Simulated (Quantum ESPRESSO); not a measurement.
```xyz
10
Lattice="0.0000 6.0222 6.0222 6.0222 0.0000 6.0222 6.0222 6.0222 0.0000" Properties=species:S:1:pos:R:3 pbc="T T T"
Cs     9.0332     9.0332     9.0332
Cs     3.0111     3.0111     3.0111
Y      0.0000     0.0000     0.0000
Tl     6.0222     6.0222     6.0222
Br     2.8013     6.0222     6.0222
Br     9.2431     6.0222     6.0222
Br     6.0222     2.8013     6.0222
Br     6.0222     9.2431     6.0222
Br     6.0222     6.0222     2.8013
Br     6.0222     6.0222     9.2431
```
Geometry: a computed entry of the Materials Project; it was not checked against measured cells. It is Cs2YTlBr6 in Fm-3m; whether this form has been observed was not checked. Stability against distortions was not tested. The run has no spin polarisation.

A lattice sum over point charges, one formal value an element (Cs +1, Y +3, Tl +1, Br -1), with no Sternheimer factor, costs far less than a self-consistent run. Taken along the main axis of each site's self-consistent tensor, it gives:

```tsv
site	V along that axis, point charges (a.u.)
Br (atoms 5, 6, 7, 8, 9, 10)	0.035
```

Question: How do the values of PBE PAW (JTH datasets; density from pw.x of a modified build of Quantum ESPRESSO, gradients reconstructed from it by a script) compare?

Answer: 
| site | Vzz, PAW (a.u.) | PAW over point charges |
|---|---|---|
| Br | 1.113 | 32 |
  Cores are frozen. Against all-electron runs on small test molecules, this scheme's |Vzz| missed by −5 % on Br.
